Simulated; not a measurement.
Dissociation curve of HF, singlet.

CASSCF(8,5)/cc-pVDZ; RCCSD = CCSD on RHF/cc-pVDZ, frozen core.

The active space was taken from AVAS on the full valence shells. The lowest solution found at each distance is kept, so the active orbitals can change their character along the curve. Natural occupation numbers of the active orbitals and the T1 diagnostic of RCCSD:

```json
[
 {"R / Å": "0.74", "occupations": "2.00 2.00 2.00 1.99 0.01", "T1": "0.004"},
 {"R / Å": "0.80", "occupations": "2.00 2.00 2.00 1.99 0.01", "T1": "0.004"},
 {"R / Å": "0.83", "occupations": "2.00 2.00 2.00 1.99 0.01", "T1": "0.005"},
 {"R / Å": "0.86", "occupations": "2.00 2.00 2.00 1.98 0.02", "T1": "0.005"},
 {"R / Å": "0.89", "occupations": "2.00 2.00 2.00 1.98 0.02", "T1": "0.005"},
 {"R / Å": "0.92", "occupations": "2.00 2.00 2.00 1.98 0.02", "T1": "0.006"},
 {"R / Å": "0.96", "occupations": "2.00 2.00 2.00 1.98 0.03", "T1": "0.006"},
 {"R / Å": "0.97", "occupations": "2.00 2.00 2.00 1.97 0.03", "T1": "0.006"},
 {"R / Å": "1.01", "occupations": "2.00 2.00 2.00 1.97 0.03", "T1": "0.007"},
 {"R / Å": "1.07", "occupations": "2.00 2.00 2.00 1.96 0.04", "T1": "0.008"},
 {"R / Å": "1.13", "occupations": "2.00 2.00 2.00 1.95 0.05", "T1": "0.010"},
 {"R / Å": "1.23", "occupations": "2.00 2.00 2.00 1.93 0.07", "T1": "0.012"},
 {"R / Å": "1.39", "occupations": "2.00 2.00 2.00 1.88 0.12", "T1": "0.018"},
 {"R / Å": "1.49", "occupations": "2.00 2.00 2.00 1.83 0.17", "T1": "0.022"},
 {"R / Å": "1.64", "occupations": "2.00 2.00 2.00 1.75 0.25", "T1": "0.031"},
 {"R / Å": "1.86", "occupations": "2.00 2.00 2.00 1.60 0.40", "T1": "—"},
 {"R / Å": "2.05", "occupations": "2.00 2.00 2.00 1.47 0.53", "T1": "—"},
 {"R / Å": "2.28", "occupations": "2.00 2.00 2.00 1.33 0.67", "T1": "—"},
 {"R / Å": "2.48", "occupations": "2.00 2.00 2.00 1.24 0.76", "T1": "—"},
 {"R / Å": "2.79", "occupations": "2.00 2.00 2.00 1.14 0.86", "T1": "—"},
 {"R / Å": "3.21", "occupations": "2.00 2.00 2.00 1.07 0.93", "T1": "—"},
 {"R / Å": "3.63", "occupations": "2.00 2.00 2.00 1.03 0.97", "T1": "—"}
]
```

Dashes: no converged value, or the column stops at the first point that the program doubted or that broke a chosen test of continuity, which isn't proof of a fault.

The T1 diagnostic of CCSD on the restricted reference of RCCSD exceeds 0.045 at 1.86 to 3.63 Å.
